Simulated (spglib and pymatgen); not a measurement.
Simulated powder pattern, Co Kα, λ = 1.79026 Å (kinematic, ideal powder, no thermal factors, no anomalous dispersion; the 14 strongest lines at most, above 1 %, up to 2θ = 90°):

```
2θ (°)  I/Imax (%)
------  ----------
25.83           22
29.91           12
39.93          100
48.17           50
50.68          8.5
53.11           13
55.46          8.7
59.97           17
70.50           10
76.47           11
78.43           12
82.30           12
84.22           13
86.13          9.5
```

Problem. Which structure gives this pattern?
A. TmAl7Au3, R-3c, hexagonal axes (No. 167), a = b = 8.0210 Å, c = 20.8931 Å, α = β = 90.00°, γ = 120.00°
B. Tm3Sb4Au3, I-43d (No. 220), a = b = c = 9.8096 Å, α = β = γ = 90.00°
C. Sm3Sb4Au3, I-43d (No. 220), a = b = c = 10.0044 Å, α = β = γ = 90.00°
D. La3Sb4Au3, I-43d (No. 220), a = b = c = 10.2032 Å, α = β = γ = 90.00°

Solution. B, Tm3Sb4Au3, I-43d (No. 220), a = b = c = 9.8096 Å, α = β = γ = 90.00°

Other candidates: TmAl7Au3, DFT-relaxed, Materials Project mp-16627; La3Sb4Au3, DFT-relaxed, Materials Project mp-1190030; Sm3Sb4Au3, DFT-relaxed, Materials Project mp-979979.

Coordinates from mp-1188981 of the Materials Project (computed, not measured). By spglib and pymatgen, symprec 0.01 Å.
